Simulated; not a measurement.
A self-consistent single point of MgH₂ (Cmm2, 6 atoms in the cell) with the unnamed code.

Level of theory: PBE (plane waves, PAW; the unnamed code).

```
CELL_PARAMETERS angstrom
      4.53356     0.00000     0.00000
      0.00000     4.53356     0.00000
      0.00000     0.00000     3.02906
ATOMIC_POSITIONS crystal
  Mg 0.00000 0.00000 0.01651
  Mg 0.50000 0.50000 0.50000
  H  0.30400 0.30400 0.00000
  H  0.80400 0.19600 0.50000
  H  0.19600 0.80400 0.50000
  H  0.69600 0.69600 0.00000
```

Reference input (self-consistent single point, DFT, PBE, plane waves, default PAW files): basis.ecutwfc = 420 eV; kpoints.mp_grid.grid = 6 6 8; hamiltonian.xc = pbe; hamiltonian.pseudopotentials = {kind: paw} (the program's default PAW files); scf.occupations.method = fermi_dirac; scf.occupations.width = 0.01 eV. This run's input differs from it in these lines:

Input for the unnamed code:
```diff
@@ -13,3 +13,3 @@
 basis:
-  ecutwfc: 420.0
+  ecutwfc: 565.0
 kpoints:
```

Log, with long lists cut:

```
SCF iter   1: F=—  HF=-3912.185552 eV  |F-HF|=—  |Δ(HF+E_count)|=         —  Δρ=5.94e-4  dr2=5.47e-5  ethr=1.77e-3  ⟨swp⟩=6.0  Hψ=5927  notcnv=0
all-band conjugate gradients solve this SCF's bands
preconditioner: auto → none
SCF iter   2: F=—  HF=-3912.185012 eV  |F-HF|=—  |Δ(HF+E_count)|=   5.41e-4  Δρ=3.38e-4  dr2=1.40e-5  ethr=2.28e-7  ⟨swp⟩=2.6  Hψ=2683  notcnv=0  defer=97
   [... lines left out ...]
SCF iter   4: F=—  HF=-3912.185058 eV  |F-HF|=—  |Δ(HF+E_count)|=   1.39e-5  Δρ=2.67e-5  dr2=1.43e-7  ethr=1.03e-8  ⟨swp⟩=2.0  Hψ=1831  notcnv=0  defer=97
iter 5 did not close the SCF: its close was put off for the readings that it lacked (scf_convergence_deferred on its scf_iter line)
SCF iter   5: F=-3912.185058 eV  HF=-3912.185058 eV  |F-HF|=4.72e-9  |Δ(HF+E_count)|=   1.02e-7  Δρ=3.50e-6  dr2=2.97e-9  ethr=5.96e-10  ⟨swp⟩=2.0  Hψ=1833  notcnv=0  defer=97
SCF iter   6: F=-3912.185058 eV  HF=-3912.185058 eV  |F-HF|=5.18e-10  |Δ(HF+E_count)|=   2.34e-9  Δρ=1.06e-6  dr2=3.18e-10  ethr=1.24e-11  ⟨swp⟩=3.9  Hψ=4265  notcnv=0
SCF 1 converged in 6 iterations: F = -3912.185058 eV  dr2 = 3.18e-10
Free energy (F): -3912.185058 eV
Internal energy: -3912.185058 eV  (E = F + TS)
E sigma→0 (E₀):  -3912.185058 eV
Fermi energy:    3.614849 eV
--- Forces (eV/Å), atoms counted from 1 ---
  atom   1  Mg     0.00000000     0.00000000    -0.23688291
  atom   2  Mg     0.00000000    -0.00000000     0.00298902
  atom   3  H      0.01306614     0.01306614     0.00860678
  atom   4  H      0.00584614    -0.00584614     0.10834005
  atom   5  H     -0.00584614     0.00584614     0.10834005
  atom   6  H     -0.01306614    -0.01306614     0.00860678
--- Stress (GPa, compression-positive) ---
       -0.502344      -0.037519      -0.000000
       -0.037519      -0.502344      -0.000000
       -0.000000      -0.000000      -0.859859
  P = ⅓ Tr σ = -0.6215 GPa (-6.215 kbar)
  The stress holds the Pulay correction. Without it, at fixed plane waves, as pw.x and ABINIT print it: P = -0.6250 GPa
```

The run converged in 6 iterations. Against the reference run the free energy goes down by 1.2 meV/atom, the pressure stays at -0.62 GPa, the largest force stays at 0.237 eV/Å and the gap on the mesh stays at 3.771 eV.

The starting cell has typed, rounded lattice constants, without a prior relaxation at this level. Its lattice was rescaled by up to half a per cent. One atom was moved a little off its site on purpose. The unnamed code's pressure includes its estimate of the finite-basis (Pulay) stress.
